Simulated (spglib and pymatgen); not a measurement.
```cif
data_I4Se32Ta8
_chemical_formula_sum 'Ta8 Se32 I4'
_space_group_name_H-M_alt 'I422'
_space_group_IT_number 97
_space_group_name_Hall 'I 4 2'
_cell_length_a 9.79202
_cell_length_b 9.79202
_cell_length_c 12.99593
_cell_angle_alpha 90.000
_cell_angle_beta 90.000
_cell_angle_gamma 90.000
loop_
_atom_site_label
_atom_site_type_symbol
_atom_site_symmetry_multiplicity
_atom_site_Wyckoff_symbol
_atom_site_fract_x
_atom_site_fract_y
_atom_site_fract_z
_atom_site_occupancy
Ta1 Ta 4 d 0.00000 0.50000 0.25000 1
Ta2 Ta 4 c 0.00000 0.50000 0.00000 1
Se1 Se 16 k 0.04550 0.29004 0.36983 1
Se2 Se 16 k 0.31546 0.11838 0.11993 1
I1 I 4 e 0.00000 0.00000 0.15446 1
```

### Question
Do the factor-group analysis of the Γ-point phonons.

### Answer
Point group 422, 22 atoms in the primitive cell, 66 modes. Γ = 7A1 + 9A2 + 7B1 + 7B2 + 18E. Acoustic: A2 + E. IR active: 8A2 + 17E. Raman active: 7A1 + 7B1 + 7B2 + 17E. Silent: none. (Labels as in phonopy's character tables, standard setting.)

Structure: Materials Project mp-30531, relaxed with DFT. By spglib and pymatgen, symprec 0.01 Å.
